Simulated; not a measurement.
## Bands, cutoff and cost in G0W0 for SnSe2 (1T monolayer)

Wanted: a G0W0 gap for SnSe2 (1T monolayer) that is converged in bands and cutoff, or an estimate of the limit.

Main program and level: unnamed code; G0W0 on PBE, plane waves, PAW; PAW set soft_1.

### 1. Set-up

The cell holds 3 atoms: 1 Sn and 2 Se. Its edges and angles: a = 3.829 Å, b = 3.829 Å, c = 29.600 Å, α = 90.0°, β = 90.0°, γ = 120.0°. Vacuum lies along c.

The structure was relaxed with PBE-D3(BJ). The runs that relaxed it are not among those shown. The Coulomb interaction is cut off across the vacuum.

### 2. 224 empty bands, screening to 41 eV

Now the one-shot GW correction: screening in the RPA, then the self-energy of the levels asked for. This step takes PAW set soft_1 files.

The input, input.yaml:

```yaml
crystal:
  lattice:
    - [3.8291225314, 0.0, 0.0]
    - [-1.9145612657, 3.3161173864, 0.0]
    - [0.0, 0.0, 29.6]
  atoms:
    - { symbol: Sn, position: [0.0, 0.0, 0.5] }
    - { symbol: Se, position: [0.3333333333, 0.6666666667, 0.5539893258] }
    - { symbol: Se, position: [0.6666666667, 0.3333333333, 0.4460106742] }
  periodic: [true, true, false]
kpoints:
  mp_grid: { grid: [6, 6, 1] }
hamiltonian:
  xc: pbe
  pseudopotentials: { kind: paw, paw: { folder: soft_1 } }
scf:
  occupations: { method: fixed }
gw:
  n_empty_bands: 224
  ecut_chi: 41
  qp_bands: [v2, c2]
  qp_kpoints: band_edges
  screening: { model: contour_deformation }
```

Started as:

```bash
$ dft run input.yaml --threads 4 --pin off --max-ram 17510MiB --backend cpu --events-out ev --progress --plain --runs-dir out
```

Numbers of over 12 decimals in the logs are rounded to 6 here.

The program printed:

```text
Engine: dft, aarch64-unknown-linux-gnu
Pseudopotentials: kind: paw
Pseudopotential: Sn, paw, valence charge 14, recommended cutoff 420 eV (normal), soft_1/Sn.paw
Pseudopotential: Se, paw, valence charge 16, recommended cutoff 420 eV (normal), soft_1/Se.paw
Functional definition: PBE
  parameter kappa = 0.804
  parameter beta = 0.066725
  exchange = pbe_x(kappa = kappa, mu = beta*pi^2/3)
  correlation = pbe_c(beta = beta)
Crystal: 3 atoms, lattice volume = 375.855 Å³
Basis set: ecut = 420 eV, 7323 PW (Γ)
Bands: 28, of which v1, the nominal top of the filled ones, is band 23 counted from 1 (22 counted from 0)
Symmetry: 12 space group operations
Space group: P-3m1 (ITA 164), of the structure as read, at distance tolerance 7.2e-5 Å
k-points: 7 of 36
Non-local potential: Sn, projectors of the file, l = 0: 2, l = 1: 2, l = 2: 2, l = 3: 1
Non-local potential: Se, projectors of the file, l = 0: 2, l = 1: 2, l = 2: 3, l = 3: 1
PAW form: soft (Blöchl's): semilocal exchange-correlation on the pseudo side does not see the compensation charge
PAW one-centre angular grid: Sn, 590 points (default); XC on 64 Gauss nodes
PAW one-centre angular grid: Se, 590 points (default); XC on 64 Gauss nodes
Initial density: superposition of atomic densities (neutral atoms: chi_scale 0, normalization atom)
Initial wavefunctions: pseudopotential atomic-orbital guess
Functional: x = pbe(κ = 0.804, μ = 0.219515), c = pbe(β = 0.066725)
iter 1 solved again at ethr=2.26e-3 eV; its pass at ethr=3.10e-3 eV (dr2=1.04e0 eV) is discarded
SCF iter   1: F=—  HF=-16963.748054 eV  |F-HF|=—  |Δ(HF+E_count)|=         —  Δρ=1.36e-2  dr2=1.05e0  ethr=2.26e-3  ⟨swp⟩=1.7  Hψ=1072  notcnv=0  defer=18
preconditioner: auto → Resta (q_TF=auto, 1.922 Å⁻¹)  ε∞=1.4  [insulator: Δε(μ)=1.096 eV  Ē_g=15.762 eV  n_scr=36 (ndim 8)  ℏωp=9.8 eV  f_vac=0.763  ε∞_Penn≈1.4  vacuum switching on, ρ_ref=1.8e-2 e/Å³]
SCF iter   2: F=—  HF=-16963.485411 eV  |F-HF|=—  |Δ(HF+E_count)|=   2.63e-1  Δρ=5.94e-3  dr2=1.59e-1  ethr=2.26e-3  ⟨swp⟩=4.3  Hψ=348  notcnv=0  defer=20
SCF iter   3: F=—  HF=-16963.467294 eV  |F-HF|=—  |Δ(HF+E_count)|=   1.81e-2  Δρ=3.14e-3  dr2=3.93e-2  ethr=3.45e-4  ⟨swp⟩=3.7  Hψ=360  notcnv=0  defer=20
SCF iter   4: F=—  HF=-16963.463788 eV  |F-HF|=—  |Δ(HF+E_count)|=   3.51e-3  Δρ=9.36e-4  dr2=2.53e-3  ethr=8.53e-5  ⟨swp⟩=3.4  Hψ=298  notcnv=0  defer=20
SCF iter   5: F=—  HF=-16963.464075 eV  |F-HF|=—  |Δ(HF+E_count)|=   2.87e-4  Δρ=1.48e-4  dr2=5.72e-5  ethr=5.50e-6  ⟨swp⟩=3.0  Hψ=329  notcnv=0  defer=20
SCF iter   6: F=—  HF=-16963.464105 eV  |F-HF|=—  |Δ(HF+E_count)|=   3.00e-5  Δρ=4.58e-5  dr2=5.26e-6  ethr=1.24e-7  ⟨swp⟩=3.3  Hψ=390  notcnv=0  defer=20
SCF iter   7: F=—  HF=-16963.464108 eV  |F-HF|=—  |Δ(HF+E_count)|=   3.09e-6  Δρ=1.17e-5  dr2=3.31e-7  ethr=1.14e-8  ⟨swp⟩=3.0  Hψ=313  notcnv=0  defer=20
SCF iter   8: F=-16963.464108 eV  HF=-16963.464108 eV  |F-HF|=1.35e-9  |Δ(HF+E_count)|=   2.17e-7  Δρ=1.54e-6  dr2=6.02e-9  ethr=2.17e-10  ⟨swp⟩=20.6  Hψ=1233  notcnv=0
SCF 1 converged in 8 iterations: F = -16963.464108 eV  dr2 = 6.02e-9
  greatest PAW one-centre occupation: 1.000 electrons in one spin orbital (limit 2), on the Se atom at site 2 (counted from 0), in its partial waves of l = 2
NSCF: frozen V_eff on 7 k-points
G₀W₀ screening: q 1/7
[... further progress lines ...]
SCF converged after 8 iterations
Free energy (F): -16963.464108 eV
Harris-Foulkes:  -16963.464108 eV  (|F-HF|=1.35e-9)
Internal energy: -16963.464108 eV  (E = F + TS)
E sigma→0 (E₀):  -16963.464108 eV
Fermi energy:    -5.980821 eV
--- Per-component energies (eV) ---
  E_band       = -1498.823902
  E_kinetic    = 389.212821
  E_local      = -93397.962924  (includes V_loc(G=0)·N_el)
  E_nonlocal   = -563.662609
  E_hartree    = 46518.247108
  E_xc         = -295.030945
  E_vxc        = -259.745456  (∫ρ·V_xc dr)
  E_paw        = -8631.799618  (= ΣΔE_a)
  E_vpaw       = -703.164752  (= ΣTr[D̂ρ^β])
  E_aug_tail   = -0.000466  (compensation charges beyond the density's cutoff)
  E_ewald      = 39017.532526
  E_smearing   = -0.000000  (= −TS)
  E_closure    = 0.000000  (closes the sum)
  Σ components = -16963.464108   (vs F -16963.464108, Δ=0.00e0)
--- Band table (eV; the first three rows and the last of 7) ---
  k-point 0: bands = [... 19 lower, -6.4301, -6.4301, -6.0429, -6.0429, -4.3816, -2.8575, -1.3477, -1.3477, ... 1 higher]
  k-point 1: bands = [... 19 lower, -7.2253, -7.0877, -6.9372, -5.9808, -3.7340, -2.1118, -1.0358 (-1.0358°), -0.8101, ... 1 higher]
  k-point 2: bands = [... 19 lower, -8.2313, -7.8639, -6.7285, -6.1902, -4.6768, -1.7998, -0.5925, -0.2720, ... 1 higher]
  k-point 6: bands = [... 19 lower, -9.6011, -9.2336, -6.8415, -6.8415, -4.1753, -0.7480, -0.7480, 0.6122, ... 1 higher]
  ° read free of the cell's end (the report's vacuum.weakly_bound_levels)
--- G₀W₀: contour deformation, 7 samples at zero and on the imaginary axis and 3 off it, 36 q-points, 224 empty bands' worth ---
  eigenvalues of the whole cell's RPA ε∞ on this k-mesh (on a slab, of 1 + 4πα/V) = 1.1720, 3.3459, 3.3459; static W/v taken at q = 0 is 0.505263
  bands read: the sum over 247 bands ends inside a degenerate multiplet in 1 slot, whose members it reads at an even weight; the widest, k=6: bands 247 to 248 (counted from 1) at 1/2 each
  gw.qp_kpoints: band_edges: 6 of 7 stored k-points solved, in 1 pass; an edge of the gap read off the rows below is read off those points alone
    valence top: of the k-points left out ik 5 came nearest to being solved in a further pass, in band 23 (counted from 1, as in the quasiparticle table): it holds the edge there only if its correction is more favourable than any solved in that band by at least 0.546 eV; those differ by 0.133 eV
    conduction bottom: of the k-points left out ik 5 came nearest to being solved in a further pass, in band 24 (counted from 1, as in the quasiparticle table): it holds the edge there only if its correction is more favourable than any solved in that band by at least 0.877 eV; those differ by 0.162 eV
    ik  band        ε_KS         Σx   Σc(E_QP)       V_xc       Z   E_QP_lin       E_QP  E_QP is
     0    22     -6.0429   -17.4890     1.8022   -15.4998  0.7186    -6.2312    -6.2299  root
     0    23     -6.0429   -17.4890     1.8022   -15.4998  0.7186    -6.2312    -6.2299  root
     0    24     -4.3816   -11.1424    -2.4968   -14.4212  0.7587    -3.5765    -3.5997  root
     0    25     -2.8575    -8.1766    -3.4306   -12.2917  0.7637    -2.1581    -2.1730  root
     1    22     -6.9372   -16.4303     2.3106   -13.7624  0.6981    -7.3029    -7.2946  root
     1    23     -5.9808   -17.4697     1.8199   -15.4580  0.7200    -6.1738    -6.1726  root
     1    24     -3.7340   -11.8178    -2.7478   -15.4334  0.7323    -2.8349    -2.8663  root
     1    25     -2.1118    -7.7629    -3.4154   -11.8602  0.7670    -1.4122    -1.4299  root
     2    22     -6.7285   -16.8928     2.2894   -14.2661  0.7025    -7.0717    -7.0658  root
     2    23     -6.1902   -17.3707     1.9125   -15.2317  0.7150    -6.4186    -6.4167  root
     2    24     -4.6768   -10.7045    -2.6114   -14.0760  0.7436    -3.8959    -3.9167  root
     2    25     -1.7998    -7.8910    -3.4866   -12.0714  0.7579    -1.0937    -1.1060  root
     3    22     -6.7162   -16.8703     2.2223   -14.3167  0.7020    -7.0516    -7.0475  root
     3    23     -6.3127   -17.3413     1.9657   -15.1349  0.7112    -6.5558    -6.5533  root
     3    24     -5.1950   -10.7103    -2.3911   -13.8122  0.7455    -4.4677    -4.4841  root
     3    25     -1.8866    -7.7571    -3.5099   -11.9378  0.7669    -1.1943    -1.2157  root
     4    22     -6.9044   -16.4799     2.0436   -14.1468  0.6958    -7.1978    -7.1938  root
     4    23     -6.4742   -16.9590     2.1353   -14.5175  0.7108    -6.7845    -6.7804  root
     4    24     -3.7951   -11.8600    -2.8005   -15.5334  0.7267    -2.8827    -2.9222  root
     4    25     -1.2841    -7.8064    -3.6752   -12.2273  0.7563    -0.5135    -0.5385  root
     6    22     -6.8415   -16.8288     2.2572   -14.2513  0.6975    -7.1686    -7.1617  root
     6    23     -6.8415   -16.8288     2.2572   -14.2513  0.6975    -7.1686    -7.1617  root
     6    24     -4.1753   -11.0837    -2.7457   -14.6533  0.7317    -3.3225    -3.3514  root
     6    25     -0.7480    -7.8996    -3.7265   -12.3685  0.7474     0.0277    -0.0055  root
```

The job ended after 96 s (4 threads of Arm Neoverse N1, shared host; peak memory 1.5 GiB).

Numbers from this step:

* bands summed: 247
* plane waves in the screening matrix: 181
* q-points in the mesh: 36
* G0W0 gap on the mesh: 1.688 eV
* k of the valence top: 0, 0.1667, 0
* k of the conduction bottom: 0, -0.5, 0
* starting gap on the mesh: 0.7858 eV
* Z at the valence top: 0.7200
* Z at the conduction bottom: 0.7455
* least direct G0W0 gap on the computed points: 2.069 eV

The gap on the mesh goes from 0.79 eV to 1.69 eV, a correction of +0.90 eV. Between the two edge states, bare exchange in place of the xc potential would open the gap by 5.11 eV, and correlation takes back 4.21 eV.

### 3. 554 empty bands, screening to 75 eV

Bands and screening cutoff are moved together, since each hides the error of the other.

Edit input.yaml of step 2 so:

```diff
@@ -17,5 +17,6 @@
   occupations: { method: fixed }
+  convergence: { dr2_threshold: 1.0e-10 }
 gw:
-  n_empty_bands: 224
-  ecut_chi: 41
+  n_empty_bands: 554
+  ecut_chi: 75.0
   qp_bands: [v2, c2]
```

The program printed:

```text
[...]
Crystal: 3 atoms, lattice volume = 375.855 Å³
Basis set: ecut = 420 eV, 7323 PW (Γ)
Bands: 28, of which v1, the nominal top of the filled ones, is band 23 counted from 1 (22 counted from 0)
[... 1 set-up line left out ...]
[...]
k-points: 7 of 36
[...]
SCF iter  10: F=-16963.464108 eV  HF=-16963.464108 eV  |F-HF|=1.46e-11  |Δ(HF+E_count)|=  1.49e-10  Δρ=6.78e-8  dr2=1.39e-11  ethr=1.00e-12  ⟨swp⟩=21.3  Hψ=1246  notcnv=0
SCF 1 converged in 10 iterations: F = -16963.464108 eV  dr2 = 1.39e-11
[...]
NSCF: frozen V_eff on 7 k-points
G₀W₀ screening: q 1/7
[... further progress lines ...]
SCF converged after 10 iterations
Free energy (F): -16963.464108 eV
[...]
Internal energy: -16963.464108 eV  (E = F + TS)
E sigma→0 (E₀):  -16963.464108 eV
Fermi energy:    -5.980864 eV
[...]
--- Band table (eV; the first three rows and the last of 7) ---
  k-point 0: bands = [... 19 lower, -6.4301, -6.4301, -6.0430, -6.0430, -4.3816, -2.8576, -1.3478, -1.3478, ... 1 higher]
  k-point 1: bands = [... 19 lower, -7.2254, -7.0877, -6.9372, -5.9809, -3.7341, -2.1118, -1.0358 (-1.0358°), -0.8102, ... 1 higher]
  k-point 2: bands = [... 19 lower, -8.2313, -7.8639, -6.7285, -6.1902, -4.6768, -1.7998, -0.5925, -0.2721, ... 1 higher]
  k-point 6: bands = [... 19 lower, -9.6012, -9.2336, -6.8415, -6.8415, -4.1754, -0.7480, -0.7480, 0.6121, ... 1 higher]
  ° read free of the cell's end (the report's vacuum.weakly_bound_levels)
[...]
0    22     -6.0430   -17.4890     1.5201   -15.4998  0.7122    -6.5209    -6.5121  root
     0    23     -6.0430   -17.4890     1.5201   -15.4998  0.7122    -6.5209    -6.5121  root
     0    24     -4.3816   -11.1425    -2.7595   -14.4212  0.7560    -3.8534    -3.8624  root
     0    25     -2.8576    -8.1766    -3.6389   -12.2917  0.7632    -2.3741    -2.3814  root
     1    22     -6.9372   -16.4303     2.0774   -13.7623  0.6938    -7.5492    -7.5278  root
     1    23     -5.9809   -17.4697     1.5322   -15.4580  0.7137    -6.4691    -6.4604  root
     1    24     -3.7341   -11.8178    -3.0501   -15.4334  0.7281    -3.1559    -3.1687  root
     1    25     -2.1118    -7.7629    -3.6291   -11.8602  0.7675    -1.6353    -1.6436  root
[...]
6    22     -6.8415   -16.8288     2.0155   -14.2513  0.6921    -7.4206    -7.4035  root
     6    23     -6.8415   -16.8288     2.0155   -14.2513  0.6921    -7.4206    -7.4035  root
     6    24     -4.1754   -11.0837    -3.0266   -14.6533  0.7276    -3.6213    -3.6323  root
     6    25     -0.7480    -7.8996    -3.9550   -12.3685  0.7433    -0.2191    -0.2341  root
```

The job ended after 7.7 min (4 threads; peak memory 3.8 GiB; 30 min of CPU time).

Numbers from this step:

- bands summed: 577
- plane waves in the screening matrix: 563
- q-points in the mesh: 36
- G0W0 gap on the mesh: 1.717 eV
- k of the valence top: 0, 0.1667, 0
- k of the conduction bottom: 0, -0.5, 0
- starting gap on the mesh: 0.7858 eV
- Z at the valence top: 0.7137
- Z at the conduction bottom: 0.7419
- least direct G0W0 gap on the computed points: 2.076 eV

Against the run with 6×6×1 mesh, 224 empty bands, screening to 41 eV, PAW set soft_1 files, the gap moves by +0.03 eV.

### 4. Convergence and cost

Times are wall times on 4 threads of Arm Neoverse N1, shared host, good to a factor of about two.

| mesh | files | frequency | bands summed | cutoff (eV) | start (eV) | G0W0 (eV) | time | host memory (GiB) |
| --- | --- | --- | --- | --- | --- | --- | --- | --- |
| 6×6×1 | PAW set soft_1 | contour deformation | 247 | 41 | 0.786 | 1.688 | 96 s | 1.5 |
| 6×6×1 | PAW set soft_1 | contour deformation | 577 | 75 | 0.786 | 1.717 | 7.7 min | 3.8 |

The parts of the quasiparticle energy at the two band edges (eV; QP = start + Σx + Σc − Vxc):

| run | edge | start | Σx | Σc | Vxc | Z | QP |
| --- | --- | --- | --- | --- | --- | --- | --- |
| 247 bands | valence top | -5.98 | -17.47 | 1.82 | -15.46 | 0.72 | -6.17 |
| 247 bands | conduction bottom | -5.20 | -10.71 | -2.39 | -13.81 | 0.75 | -4.48 |
| 577 bands | valence top | -5.98 | -17.47 | 1.53 | -15.46 | 0.71 | -6.46 |
| 577 bands | conduction bottom | -5.20 | -10.71 | -2.65 | -13.81 | 0.74 | -4.74 |

### 5. What came out

```yaml
247_bands_41_ev: 1.688 eV
577_bands_75_ev: 1.717 eV
estimated_limit_in_bands_and_cutoff: 1.74 eV
mesh_and_start: 6×6×1, PBE
```

In words: A line in one over the bands through the two rungs gives 1.74 eV, +0.02 eV from the top rung; with two points alone it is an unchecked estimate. The rungs stand 0.05 eV (247 bands) and 0.02 eV (577 bands) from it. From 247 to 577 bands the gap moves by +0.03 eV while the time grows 4.8-fold. Σc changes by −0.29 eV at the valence top and −0.26 eV at the conduction bottom, so the levels themselves move more than the gap between them. The mesh in the plane is coarse for a sheet; gap and any exciton binding can still move on denser ones. The many-body steps are scalar-relativistic: spin-orbit coupling is not in them.

[Paths, hosts, dates, memory and timing lines, banners, echoed tables and standing remarks are left out of the program output.]

[Logs are printed without paths, hosts, clocks, repeated set-up lines and the standing remarks that a program may print on its own settings, such as how far it seeks lower states.]

[Runs of the session that timed out or met a known fault of the program may be left out.]

[Cells called generated may have been cut or substituted from an entry of the Crystallography Open Database or the Materials Project.]

[Hosts, paths, dates, database ids (printed as entryN), source tags and the programs' standing remarks are cut or masked in the printed files.]
